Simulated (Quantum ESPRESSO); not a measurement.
## FeNiPt2 with spin–orbit coupling along several axes

Aim: the energy of FeNiPt2 with its moments along several crystal axes.

Method: PBE; plane waves with PseudoDojo 0.4.1 SR PBE standard potentials, then spin–orbit coupling on the fully relativistic files of the same set, in Quantum ESPRESSO 7.5.

## Step 1: Starting point

The structure is tetragonal, space group P4/mmm (No. 123). The conventional cell has a = 3.858 Å, b = 3.858 Å, c = 3.640 Å, α = 90.00°, β = 90.00°, γ = 90.00°. Fe has 8 Pt at 2.65 Å and 4 Ni at 2.73 Å nearest. Nearest to Ni lie 8 Pt at 2.65 Å and 4 Fe at 2.73 Å. Nearest to Pt lie 4 Ni at 2.65 Å and 4 Fe at 2.65 Å and 4 Pt at 2.73 Å. Farther neighbours are not listed.

The cell comes from Materials Project 2023-11-01, a database of computed structures, and need not be the stable phase.

## Step 2: Collinear run on scalar-relativistic files

pw.in

```
&CONTROL
  calculation = 'scf'
  prefix = 'pwscf'
  outdir = './tmp'
  pseudo_dir = './pseudo'
  disk_io = 'low'
/
&SYSTEM
  ibrav = 0
  celldm(1) = 8
  nat = 4
  ntyp = 3
  ecutwfc = 83
  nbnd = 47
  occupations = 'smearing'
  smearing = 'fd'
  degauss = 0.00734986
  nspin = 2
  starting_magnetization(1) = 0.175
  starting_magnetization(2) = 0.0556
  starting_magnetization(3) = 0
/
&ELECTRONS
  conv_thr = 8d-11
  electron_maxstep = 150
  mixing_beta = 0.3
/
ATOMIC_SPECIES
Fe     55.8450 Fe.upf
Ni     58.6934 Ni.upf
Pt    195.0840 Pt.upf
CELL_PARAMETERS alat
   0.9112999673155    0.0000000000000    0.0000000000000
   0.0000000000000    0.9112999673155    0.0000000000000
   0.0000000000000    0.0000000000000    0.8597373112944
ATOMIC_POSITIONS crystal
Fe      0.0000000000    0.0000000000    0.0000000000
Ni      0.5000000000    0.5000000000    0.0000000000
Pt      0.5000000000    0.0000000000    0.5000000000
Pt      0.0000000000    0.5000000000    0.5000000000
K_POINTS automatic
8 8 8 0 0 0
```

Launch:

```sh
$ OMP_NUM_THREADS=1 mpirun -n 4 pw.x -nk 4 -in pw.in > pw.out
```

What it wrote:

```text
Program PWSCF v.7.5 starts

     Message from routine setup:
     using ibrav=0 with symmetry is DISCOURAGED, use correct ibrav instead

     K-points division:     npool     =       4
     Subspace diagonalization in iterative solution of the eigenvalue problem:

     G-vector sticks info
     --------------------
     sticks:   dense  smooth     PW     G-vecs:    dense   smooth      PW
     Sum        1405    1405    421                37299    37299    6001

     Using Slab Decomposition

     bravais-lattice index     =            0
     lattice parameter (alat)  =       8.0000  a.u.
     unit-cell volume          =     365.5598 (a.u.)^3
     number of atoms/cell      =            4
     number of atomic types    =            3
     number of electrons       =        70.00
     number of Kohn-Sham states=           47
     kinetic-energy cutoff     =      83.0000  Ry
     charge density cutoff     =     332.0000  Ry
     scf convergence threshold =      8.0E-11
     mixing beta               =       0.3000
     number of iterations used =            8  plain     mixing
     Exchange-correlation= PBE
                           (   1   4   3   4   0   0   0)

     celldm(1)=   8.000000  celldm(2)=   0.000000  celldm(3)=   0.000000
     celldm(4)=   0.000000  celldm(5)=   0.000000  celldm(6)=   0.000000

     crystal axes: (cart. coord. in units of alat)
               a(1) = (   0.911300   0.000000   0.000000 )
               a(2) = (   0.000000   0.911300   0.000000 )
               a(3) = (   0.000000   0.000000   0.859737 )

     reciprocal axes: (cart. coord. in units 2 pi/alat)
               b(1) = (  1.097334  0.000000  0.000000 )
               b(2) = (  0.000000  1.097334  0.000000 )
               b(3) = (  0.000000  0.000000  1.163146 )

     PseudoPot. # 1 for Fe read from file:
     Fe.upf
     Pseudo is Norm-conserving + core correction, Zval = 16.0
     Generated using ONCVPSP code by D. R. Hamann
     Using radial grid of 1426 points,  6 beta functions with:
                l(1) =   0
                l(2) =   0
                l(3) =   1
                l(4) =   1
                l(5) =   2
                l(6) =   2

     PseudoPot. # 2 for Ni read from file:
     Ni.upf
     Pseudo is Norm-conserving + core correction, Zval = 18.0
     Generated using ONCVPSP code by D. R. Hamann
     Using radial grid of 1372 points,  6 beta functions with:
                l(1) =   0
                l(2) =   0
                l(3) =   1
                l(4) =   1
                l(5) =   2
                l(6) =   2

     PseudoPot. # 3 for Pt read from file:
     Pt.upf
     Pseudo is Norm-conserving + core correction, Zval = 18.0
     Generated using ONCVPSP code by D. R. Hamann
     Using radial grid of 1374 points,  8 beta functions with:
                l(1) =   0
                l(2) =   0
                l(3) =   1
                l(4) =   1
                l(5) =   2
                l(6) =   2
                l(7) =   3
                l(8) =   3

     atomic species   valence    mass     pseudopotential
     Fe               16.00    55.84500     Fe( 1.00)
     Ni               18.00    58.69340     Ni( 1.00)
     Pt               18.00   195.08400     Pt( 1.00)

     Starting magnetic structure
     atomic species   magnetization
     Fe              0.175
     Ni              0.056
     Pt              0.000

     16 Sym. Ops., with inversion, found

   Cartesian axes

     site n.     atom                  positions (alat units)
         1        Fe     tau(   1) = (   0.0000000   0.0000000   0.0000000  )
         2        Ni     tau(   2) = (   0.4556500   0.4556500   0.0000000  )
         3        Pt     tau(   3) = (   0.4556500   0.0000000   0.4298687  )
         4        Pt     tau(   4) = (   0.0000000   0.4556500   0.4298687  )

     number of k points=    75  Fermi-Dirac smearing, width (Ry)=  0.0073
                       cart. coord. in units 2pi/alat
        k(    1) = (   0.0000000   0.0000000   0.0000000), wk =   0.0019531
        k(    2) = (   0.0000000   0.0000000   0.1453932), wk =   0.0039062
        k(    3) = (   0.0000000   0.0000000   0.2907865), wk =   0.0039062
        k(    4) = (   0.0000000   0.0000000   0.4361797), wk =   0.0039062
        k(    5) = (   0.0000000   0.0000000  -0.5815730), wk =   0.0019531
        [... 70 further k-points ...]

     Dense  grid:    37299 G-vectors     FFT dimensions: (  45,  45,  40)

     Generating pointlists ...
     new r_m :   0.2584 (alat units)  2.0672 (a.u.) for type    1
     new r_m :   0.2584 (alat units)  2.0672 (a.u.) for type    2
     new r_m :   0.2584 (alat units)  2.0672 (a.u.) for type    3

     Initial potential from superposition of free atoms

     starting charge      69.9991, renormalised to      70.0000
     Starting wfcs are   40 randomized atomic wfcs +    7 random wfcs

     Self-consistent Calculation

     iteration #  1     ecut=    83.00 Ry     beta= 0.30
     Davidson diagonalization with overlap
     ethr =  1.00E-02,  avg # of iterations =  3.4

     total energy              =   -1106.90881880 Ry
     estimated scf accuracy    <       4.54856434 Ry

     total magnetization       =     1.91 Bohr mag/cell
     absolute magnetization    =     1.96 Bohr mag/cell

     iteration #  2     ecut=    83.00 Ry     beta= 0.30
     Davidson diagonalization with overlap
     ethr =  6.50E-03,  avg # of iterations =  2.0

     total energy              =   -1107.67667587 Ry
     estimated scf accuracy    <      13.82420443 Ry

     total magnetization       =     2.31 Bohr mag/cell
     absolute magnetization    =     2.34 Bohr mag/cell

     iteration #  3     ecut=    83.00 Ry     beta= 0.30
     Davidson diagonalization with overlap
     ethr =  6.50E-03,  avg # of iterations =  2.0

     total energy              =   -1108.13822112 Ry
     estimated scf accuracy    <      10.62503474 Ry

     total magnetization       =     3.48 Bohr mag/cell
     absolute magnetization    =     3.57 Bohr mag/cell

     [... further iterations left out ...]

     iteration # 15     ecut=    83.00 Ry     beta= 0.30
     Davidson diagonalization with overlap
     ethr =  1.94E-10,  avg # of iterations =  1.9

     total energy              =   -1108.69684079 Ry
     estimated scf accuracy    <       0.00000001 Ry

     total magnetization       =     4.79 Bohr mag/cell
     absolute magnetization    =     5.08 Bohr mag/cell

     iteration # 16     ecut=    83.00 Ry     beta= 0.30
     Davidson diagonalization with overlap
     ethr =  1.66E-11,  avg # of iterations =  2.1

     total energy              =   -1108.69684079 Ry
     estimated scf accuracy    <          1.1E-09 Ry

     total magnetization       =     4.79 Bohr mag/cell
     absolute magnetization    =     5.08 Bohr mag/cell

     iteration # 17     ecut=    83.00 Ry     beta= 0.30
     Davidson diagonalization with overlap
     ethr =  1.63E-12,  avg # of iterations =  2.3

     total energy              =   -1108.69684079 Ry
     estimated scf accuracy    <          2.4E-10 Ry

     total magnetization       =     4.79 Bohr mag/cell
     absolute magnetization    =     5.08 Bohr mag/cell

     iteration # 18     ecut=    83.00 Ry     beta= 0.30
     Davidson diagonalization with overlap
     ethr =  3.37E-13,  avg # of iterations =  2.0

     Magnetic moment per site  (integrated on atomic sphere of radius R)
     atom   1 (R=0.258)  charge= 14.6208  magn=  3.2480
     atom   2 (R=0.258)  charge= 17.0053  magn=  0.8250
     atom   3 (R=0.258)  charge= 15.7003  magn=  0.4042
     atom   4 (R=0.258)  charge= 15.7003  magn=  0.4042

     End of self-consistent calculation

     Number of k-points >= 100: set verbosity='high' to print the bands.

     the Fermi energy is    20.9455 ev

!    total energy              =   -1108.69684079 Ry
     estimated scf accuracy    <          2.4E-11 Ry
     smearing contrib. (-TS)   =      -0.00785192 Ry
     internal energy E=F+TS    =   -1108.68898888 Ry

     The total energy is F=E-TS. E is the sum of the following terms:
     one-electron contribution =    -388.72159898 Ry
     hartree contribution      =     240.06942736 Ry
     xc contribution           =    -173.62624088 Ry
     ewald contribution        =    -786.41057637 Ry

     total magnetization       =     4.79 Bohr mag/cell
     absolute magnetization    =     5.08 Bohr mag/cell

     convergence has been achieved in  18 iterations

=------------------------------------------------------------------------------=
   JOB DONE.
=------------------------------------------------------------------------------=
```

Run time: 3.5 min. Hardware: 4 MPI ranks of Arm Neoverse V1, shared host; peak memory 0.85 GiB; 14 min of CPU time.

Spin moment in the atom's sphere by atom:

```tsv
atom	spin moment in the atom's sphere (μB)
Fe1	3.25
Ni2	0.82
Pt3	0.40
Pt4	0.40
```

This step gave:

* smearing term TS: 0.1068 eV
* magnetization: 4.791 μB
* absolute magnetization: 5.081 μB
* final state: ferromagnetic

## Step 3: One pass along [001] on 10×10×10

Each pass runs in a folder of its own that holds a copy of a collinear save from that input. The collinear spin density is turned to the axis, and its potential is diagonalised once with spin–orbit coupling on fully relativistic PseudoDojo files; the sums over occupied states, with the smearing term, are then compared.

pass.in

```
&CONTROL
  calculation = 'nscf'
  prefix = 'pwscf'
  outdir = './tmp'
  pseudo_dir = './pseudo_fr'
  disk_io = 'nowf'
/
&SYSTEM
  ibrav = 0
  celldm(1) = 8
  nat = 4
  ntyp = 3
  ecutwfc = 83
  nbnd = 90
  occupations = 'smearing'
  smearing = 'fd'
  degauss = 0.00734986
  noncolin = .true.
  lspinorb = .true.
  lforcet = .true.
  starting_magnetization(1) = 0.175
  angle1(1) = 0
  angle2(1) = 0
  starting_magnetization(2) = 0.0556
  angle1(2) = 0
  angle2(2) = 0
  starting_magnetization(3) = 0
  angle1(3) = 0
  angle2(3) = 0
/
&ELECTRONS
  conv_thr = 8d-11
  electron_maxstep = 150
  mixing_beta = 0.3
  startingpot = 'file'
  startingwfc = 'random'
  diago_thr_init = 1d-09
  diago_full_acc = .true.
/
ATOMIC_SPECIES
Fe     55.8450 Fe.upf
Ni     58.6934 Ni.upf
Pt    195.0840 Pt.upf
CELL_PARAMETERS alat
   0.9112999673155    0.0000000000000    0.0000000000000
   0.0000000000000    0.9112999673155    0.0000000000000
   0.0000000000000    0.0000000000000    0.8597373112944
ATOMIC_POSITIONS crystal
Fe      0.0000000000    0.0000000000    0.0000000000
Ni      0.5000000000    0.5000000000    0.0000000000
Pt      0.5000000000    0.0000000000    0.5000000000
Pt      0.0000000000    0.5000000000    0.5000000000
K_POINTS automatic
10 10 10 0 0 0
```

Launch:

```sh
$ OMP_NUM_THREADS=1 mpirun -n 4 pw.x -nk 4 -in pass.in > pass.out
```

What it wrote:

```text
[banner, memory and clock lines left out]
Program PWSCF v.7.5 starts

     Fixed quantization axis for GGA:     0.000000    0.000000    1.000000
     Message from routine setup:
     using ibrav=0 with symmetry is DISCOURAGED, use correct ibrav instead

     bravais-lattice index     =            0
     lattice parameter (alat)  =       8.0000  a.u.
     unit-cell volume          =     365.5598 (a.u.)^3
     number of atoms/cell      =            4
     number of atomic types    =            3
     number of electrons       =        70.00
     number of Kohn-Sham states=           90
     kinetic-energy cutoff     =      83.0000  Ry
     charge density cutoff     =     332.0000  Ry
     Exchange-correlation= PBE
                           (   1   4   3   4   0   0   0)
     Noncollinear calculation with spin-orbit

     [... lines left out ...]
     PseudoPot. # 1 for Fe read from file:
     Fe.upf
     Pseudo is Norm-conserving + core correction, Zval = 16.0

     PseudoPot. # 2 for Ni read from file:
     Ni.upf
     Pseudo is Norm-conserving + core correction, Zval = 18.0

     PseudoPot. # 3 for Pt read from file:
     Pt.upf
     Pseudo is Norm-conserving + core correction, Zval = 18.0

     atomic species   valence    mass     pseudopotential
     Fe               16.00    55.84500     Fe( 1.00)
     Ni               18.00    58.69340     Ni( 1.00)
     Pt               18.00   195.08400     Pt( 1.00)

     16 Sym. Ops., with inversion, found

   Cartesian axes

     site n.     atom                  positions (alat units)
         1        Fe     tau(   1) = (   0.0000000   0.0000000   0.0000000  )
         2        Ni     tau(   2) = (   0.4556500   0.4556500   0.0000000  )
         3        Pt     tau(   3) = (   0.4556500   0.0000000   0.4298687  )
         4        Pt     tau(   4) = (   0.0000000   0.4556500   0.4298687  )

     number of k points=   126  Fermi-Dirac smearing, width (Ry)=  0.0073

     Number of k-points >= 100: set verbosity='high' to print them.

     Dense  grid:    37299 G-vectors     FFT dimensions: (  45,  45,  40)

     Generating pointlists ...
     new r_m :   0.2584 (alat units)  2.0672 (a.u.) for type    1
     new r_m :   0.2584 (alat units)  2.0672 (a.u.) for type    2
     new r_m :   0.2584 (alat units)  2.0672 (a.u.) for type    3
     Message from routine read_rhog:
     some spin components not found

 -----------
Spin angles Theta, Phi (degree) =   0.0000  0.0000
 -----------

     The potential is recalculated from file :
     [... lines left out ...]
     Starting wfcs are random

     Band Structure Calculation
     Davidson diagonalization with overlap

     ethr =  1.00E-09,  avg # of iterations = 45.4

     End of band structure calculation

     Number of k-points >= 100: set verbosity='high' to print the bands.

     the Fermi energy is    21.0082 ev
     (compare with:    20.9455 eV, computed in scf)
```

Wall time 10 min (4 MPI ranks); peak memory 0.57 GiB; 40 min of CPU time.

## Step 4: One pass along [100] on 10×10×10

pass.in, as its differences from that of step 3:

```diff
@@ -21,9 +21,9 @@
   starting_magnetization(1) = 0.175
-  angle1(1) = 0
+  angle1(1) = 90
   angle2(1) = 0
   starting_magnetization(2) = 0.0556
-  angle1(2) = 0
+  angle1(2) = 90
   angle2(2) = 0
   starting_magnetization(3) = 0
-  angle1(3) = 0
+  angle1(3) = 90
   angle2(3) = 0
```

What it wrote:

```text
     [... lines left out ...]
Program PWSCF v.7.5 starts
     [... lines left out ...]
     number of atoms/cell      =            4
     [... lines left out ...]
     number of electrons       =        70.00
     number of Kohn-Sham states=           90
     kinetic-energy cutoff     =      83.0000  Ry
     charge density cutoff     =     332.0000  Ry
     [... lines left out ...]
     Noncollinear calculation with spin-orbit
     [... lines left out ...]
      8 Sym. Ops., with inversion, found
     [... lines left out ...]
     number of k points=   216  Fermi-Dirac smearing, width (Ry)=  0.0073
     [... lines left out ...]
Spin angles Theta, Phi (degree) =  90.0000  0.0000
     [... lines left out ...]
     the Fermi energy is    21.0070 ev
     (compare with:    20.9455 eV, computed in scf)
```

Run time: 17 min. Hardware: 4 MPI ranks; peak memory 0.58 GiB.

## Step 5: The smearing term

The sum of energies times occupations is what pw.x prints as eband (for fewer than 100 k points). With Fermi–Dirac smearing the quantity to compare holds −TS as well, computed here from the energies and weights in the run's XML file (meV a cell, from the first axis, mesh 10×10×10):

```tsv
axis	plain sum	−TS	free energy
[001]	0.0000	0.0000	0.0000
[100]	0.4527	0.6396	1.0923
```

## Step 6: Anisotropy

A pass yields neither state nor moment: for the force theorem these columns are the collinear run's. Anisotropy, by row:

```tsv
way	mesh	axis	state	energy less the first axis' (meV a primitive cell)	largest spin moment (μB)	CPU time (s)
force theorem	10x10x10	[001]	ferromagnetic	0	3.248	2407
force theorem	10x10x10	[100]	ferromagnetic	1.092	3.248	4080
```

## Step 7: What came out

```yaml
state: ferromagnetic
largest_spin_moment: 3.25 μB
easy_axis_of_those_tried_on_this_mesh: [001]
energy_along_100_less_001_force_theorem: 1.09 meV a primitive cell, 3.2 MJ/m³
```

On 10×10×10, leaving out the smearing term would shift a difference by 0.64 meV, against 1.1 meV for the largest. On this mesh the moments prefer [001] among the axes tried. One mesh cannot show that the size is converged, and with itinerant moments even the sign can change with the mesh. Shape anisotropy is not included. The moments were started parallel in the primitive cell; if the crystal orders otherwise, its anisotropy is another. Energies are free energies at an electronic temperature of 1160 K, which lowers moments and differences where the moments are itinerant. The cutoff lies under the 98 Ry that these files are usually run at.

[Logs and program files are shortened in this print: banners, set-up blocks, solver, clock and traceback lines can be left out without a mark of their own.]

[Logs are printed without paths, hosts, clocks, repeated set-up lines and the standing remarks that a program may print on its own settings, such as how far it seeks lower states.]

[Hosts, paths, dates, database ids (printed as entryN), source tags and the programs' standing remarks are cut or masked in the printed files.]

[Where a cell is said to come from a database of computed structures, the database is the Materials Project.]
